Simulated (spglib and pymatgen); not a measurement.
K₂(NbCl₃)₃: monoclinic, a = 10.1285 Å, b = 16.7266 Å, c = 9.6313 Å, α = 90.00°, β = 115.25°, γ = 90.00°.

Give the spacings of the planes (2 -1 -1) and (-1 3 3) and the angle between them.

d(2 -1 -1) = 4.820 Å, d(-1 3 3) = 2.767 Å, angle between normals 119.3°; both lie in the zone [0 -1 1].

Give the spacings of the planes (1 -2 3) and (2 1 -1) and the angle between them.

d(1 -2 3) = 2.378 Å, d(2 1 -1) = 4.820 Å, angle between normals 87.5°; both lie in the zone [-1 7 5].

Compute d for (1 2 -2) and (-1 -2 3) and their interplanar angle.

d(1 2 -2) = 4.169 Å, d(-1 -2 3) = 2.978 Å, angle between normals 167.2°; both lie in the zone [2 -1 0].

Structure: Materials Project mp-28501, relaxed with DFT. By spglib and pymatgen, symprec 0.01 Å.
